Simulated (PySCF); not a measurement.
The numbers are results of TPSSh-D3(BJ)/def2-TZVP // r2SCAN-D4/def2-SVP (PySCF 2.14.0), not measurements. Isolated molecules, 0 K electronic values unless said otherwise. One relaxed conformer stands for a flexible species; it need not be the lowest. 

Reference species: [Nb(F)4(OH)] (neutral, multiplicity 1).

| Property | Result |
|---|---|
| HOMO | -10.13 eV |
| HOMO–LUMO gap | 6.91 eV |

Changed species: [Nb(OH)5] (5 of 5 F replaced by OH; the reference has 1 of 5 F replaced by OH).

**Question.** What does the change do to the HOMO and HOMO–LUMO gap?

**Answer.** the HOMO rises by 2.46 eV, to -7.67 eV; the HOMO–LUMO gap decreases by 1.28 eV, to 5.63 eV.
